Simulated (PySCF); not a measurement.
Gas-phase reaction: 3 Al(CH3)2Cl = 3 AlH2Cl + 2 C3H6 (cyclic)

Computed with PySCF and rigid-rotor harmonic-oscillator thermochemistry at 1 bar. † marks an energy on the PBE0/def2-TZVP geometry and frequencies; other levels use their own. MP2 and CCSD(T) freeze the core. 6-31G* has spherical d functions here. All species are closed-shell singlets. B3LYP is the form with VWN-RPA correlation. Al(CH3)2Cl, AlH2Cl: computed as isolated molecules; such fragments, hydroxides, amides, oligomers or adducts are transient or little studied in the gas. MP2 isn't extrapolated to the basis-set limit. CCSD(T) isn't extrapolated to the basis-set limit.

| level | ΔH°(298 K), kJ |
|---|---|
| B3LYP/6-31G* | (withheld) |
| B3LYP/def2-TZVP† | 486 |
| CCSD(T)/def2-TZVPP† | 504 |
| MP2/def2-SVP† | (withheld) |
| PBE/def2-TZVP† | (withheld) |
| PBE0/def2-QZVP† | (withheld) |
| PBE0/def2-TZVP | 499 |
| r2SCAN/def2-TZVP† | 525 |
| ωB97X-V/def2-TZVP† | 488 |

**Question.** Complete the blanks.

**Answer.** 
- B3LYP/6-31G*, ΔH°(298 K), kJ: 468
- MP2/def2-SVP†, ΔH°(298 K), kJ: 456
- PBE/def2-TZVP†, ΔH°(298 K), kJ: 498
- PBE0/def2-QZVP†, ΔH°(298 K), kJ: 504
